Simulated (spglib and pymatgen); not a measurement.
# DyFeSi: a form to analyse

Space group P4/nmm, origin choice 1 (No. 129); a = 4.039 Å, b = 4.039 Å, c = 6.384 Å, α = 90.00°, β = 90.00°, γ = 90.00°

```csv
atom,site,symmetry,x,y,z
Dy,2c,4mm,0.0000,0.5000,0.3121
Fe,2a,-4m2,0.0000,0.0000,0.0000
Si,2c,4mm,0.5000,0.0000,0.1788
```

Question: Compute the powder pattern for Cu Kα radiation (λ = 1.54184 Å).

Answer: Simulated powder pattern, Cu Kα, λ = 1.54184 Å (kinematic, ideal powder, no thermal factors, no anomalous dispersion; the 30 strongest lines at most, above 1 %, up to 2θ = 90°):

| 2θ (°) | I/Imax (%) | hkl |
|---|---|---|
| 13.87 | 1.7 | (001) |
| 26.11 | 100 | (101) |
| 27.95 | 7.6 | (002) |
| 31.32 | 36 | (110) |
| 34.40 | 39 | (111) |
| 35.86 | 55 | (102) |
| 42.47 | 68 | (112) |
| 42.48 | 15 | (003) |
| 44.88 | 49 | (200) |
| 48.34 | 4.2 | (103) |
| 52.66 | 31 | (211) |
| 53.71 | 5.4 | (202) |
| 53.71 | 4.0 | (113) |
| 58.73 | 26 | (212) |
| 62.58 | 21 | (104) |
| 63.50 | 18 | (203) |
| 65.34 | 15 | (220) |
| 67.19 | 1.6 | (114) |
| 68.08 | 3.0 | (213) |
| 71.63 | 6.1 | (301) |
| 72.51 | 2.4 | (222) |
| 74.25 | 6.6 | (310) |
| 75.98 | 7.1 | (311) |
| 76.84 | 6.0 | (302) |
| 80.26 | 21 | (214) |
| 81.10 | 28 | (312)+(223) |
| 82.80 | 8.9 | (115) |
| 88.64 | 7.4 | (321) |
| 89.48 | 2.3 | (313) |

Structure: Materials Project mp-22698, relaxed with DFT. Analysis: spglib and pymatgen, 0.01 Å.
